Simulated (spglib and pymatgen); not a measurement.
Simulated powder pattern, Fe Kα, λ = 1.93735 Å (kinematic, ideal powder, no thermal factors, no anomalous dispersion; the 14 strongest lines at most, above 1 %, up to 2θ = 90°):

```csv
2θ (°),I/Imax (%)
25.85,36
26.29,20
38.42,29
45.31,35
46.12,53
50.36,100
50.61,42
54.07,31
54.78,76
55.20,46
56.14,18
87.44,22
88.42,17
89.00,25
```

Task: Which structure gives this pattern?
A. TaAlCu, Amm2 (No. 38), a = 8.0290 Å, b = 5.0300 Å, c = 8.5192 Å, α = β = γ = 90.00°
B. GdAl3Cu, I4mm (No. 107), a = b = 4.1476 Å, c = 10.5977 Å, α = β = γ = 90.00°
C. AlCuCl4, P-42c (No. 112), a = b = 5.4351 Å, c = 9.9769 Å, α = β = γ = 90.00°
D. NdAl3Cu, I4mm (No. 107), a = b = 4.2145 Å, c = 10.6071 Å, α = β = γ = 90.00°

Result: A, TaAlCu, Amm2 (No. 38), a = 8.0290 Å, b = 5.0300 Å, c = 8.5192 Å, α = β = γ = 90.00°

Other candidates: NdAl3Cu, DFT-relaxed, Materials Project mp-1069375; AlCuCl4, DFT-relaxed, Materials Project mp-28020; GdAl3Cu, DFT-relaxed, Materials Project mp-1076933.

Structure: Materials Project mp-1218096, relaxed with DFT. Worked out with spglib and pymatgen to 0.01 Å.
